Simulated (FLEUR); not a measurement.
# MnZn: energy over the lowest against total spin moment, fitted and tested on a withheld row

System: MnZn, 1 Mn and 1 Zn in the cell, space group Pm-3m. Cell as run: a = 3.070, b = 3.070, c = 3.070 Å, angles 90.0, 90.0, 90.0°, 2 atoms. From the study “Fixed-spin-moment curve of MnZn with FLEUR”.

Method: PBE; all-electron FLAPW, Dirac cores, scalar-relativistic bands (FLEUR MaX-R8.1). Settings shared by all rows: kmax 3.6 1/bohr, hist occupations, smearing width 0.05 eV, 12×12×12 k-mesh.

Computed values, one withheld:

| total spin moment (μB a cell) | energy over the lowest (meV a cell) |
| --- | --- |
| 0 | 974.0 |
| 0.535 | 921.0 |
| 1.069 | 759.9 |
| 1.604 | 514.4 |
| 2.138 | ? |
| 2.673 | 57.6 |
| 3.1676 | 0.0 |
| 3.207 | 0.2 |
| 3.742 | 53.9 |
| 4.276 | 301.3 |

Q: Choose a law, fit it, and give the withheld energy over the lowest (total spin moment = 2.138 μB a cell).

**Law.** Time reversal makes the energy at fixed moment even in the moment, so it is expanded as a Landau series in M². In symbols, E = c0 + c2 M² + c4 M⁴ + c6 M⁶, with energy over the lowest in meV a cell.

**Fit.** Least squares on 9 rows gives c0 = 979.041, c2 = -213.446, c4 = 13.659 and c6 = -0.21985.

| total spin moment (μB a cell) | computed | fit | computed − fit |
| --- | --- | --- | --- |
| 0 | 974.0 | 979.04 | -5.04 |
| 0.535 | 921.0 | 919.06 | 1.94 |
| 1.069 | 759.9 | 752.63 | 7.27 |
| 1.604 | 514.4 | 516.55 | -2.15 |
| 2.673 | 57.6 | 71.09 | -13.49 |
| 3.1676 | 0.0 | -9.57 | 9.57 |
| 3.207 | 0.2 | -10.57 | 10.77 |
| 3.742 | 53.9 | 64.79 | -10.89 |
| 4.276 | 301.3 | 298.86 | 2.44 |

The fit has a minimum at M = 3.23 μB a cell. Its quadratic term is negative, which makes M = 0 a maximum of the fitted curve.

**Prediction.** At total spin moment = 2.138 μB a cell the law predicts 267.77 meV a cell. The computed value is 262.1 meV a cell, 5.67 below the prediction (2.1 % of it). The row lies between fitted rows, so this is an interpolation. The miss is smaller than the rms residual of the fit, 8.17.

Measured cost of this study's runs, whether or not they are used above (FLEUR, SCF, MnZn, 2 atoms, k-mesh 12×12×12), all on 4 MPI ranks of Arm Neoverse V1, shared host:

| level | runs | wall time |
| --- | --- | --- |
| PBE, LAPW, spin-polarised | 9 | 12 to 24 s each |
| PBE, LAPW | 1 | 9.3 s |

[Hosts, paths, dates, database ids (printed as entryN), source tags and the programs' standing remarks are cut or masked in the printed files.]

[Where a cell is said to come from a database of computed structures, the database is the Materials Project.]
